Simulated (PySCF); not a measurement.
FH5O2Si2, SMILES O[Si@@H](F)O[SiH3]. Atoms are numbered in the order given.

```xyz
10

O      1.8171    -0.1417    -1.3904
Si     0.2884    -0.4700    -0.8908
F      0.2681    -1.8097     0.0279
O     -0.3031     0.7371     0.0523
Si    -1.1607     1.0764     1.4425
H      2.4561     0.1739    -0.7402
H     -0.5301    -0.7018    -2.0873
H     -2.3894     0.2363     1.5108
H     -1.5362     2.5143     1.4074
H     -0.3141     0.8109     2.6393
```
Charge 0, spin multiplicity 1.

The structure is a stationary point at B3LYP-D3(BJ)/def2-SVP. The structure was generated by enumeration; whether it is a known compound was not checked. One conformer was computed; it need not be the lowest.

Calculation: B3LYP-D3(BJ)/def2-SVP (PySCF 2.14.0).

Frequencies are harmonic and unscaled.

```
mode  ν (cm⁻¹)  IR (km/mol)  moving atoms (share of kinetic energy)
----  --------  -----------  --------------------------------------
1           36          0.4                 O 46 %, H 38 %, Si 12 %
2           56          0.2                  H 66 %, O 17 %, F 10 %
3           64          1.2         O 33 %, F 26 %, Si 24 %, H 18 %
4          179         64.4                          H 75 %, O 13 %
5          315         78.1          O 53 %, F 22 %, H 15 %, Si 9 %
6          323         31.3         O 43 %, Si 22 %, F 18 %, H 17 %
7          391         53.9         Si 35 %, O 30 %, F 23 %, H 12 %
8          602         26.4                 Si 57 %, O 21 %, H 19 %
9          731         69.6                          H 85 %, Si 9 %
10         744         55.4                  H 81 %, O 10 %, Si 9 %
11         773         72.8                          H 69 %, O 25 %
12         834         56.5                  H 61 %, F 29 %, Si 9 %
13         880        361.2                         H 75 %, Si 15 %
14         898        103.2         H 50 %, Si 22 %, O 17 %, F 11 %
15         957         93.4                                  H 95 %
16         959         37.3                                  H 90 %
17         977        252.8         Si 45 %, O 28 %, H 16 %, F 10 %
18        1004        365.8                         H 77 %, Si 16 %
19        1111        406.0                 O 72 %, Si 18 %, H 10 %
20        2232        137.0                                  H 96 %
21        2232         95.4                                  H 98 %
22        2251        117.7                                  H 97 %
23        2351        102.7                                  H 97 %
24        3877         98.1                                  H 94 %
```
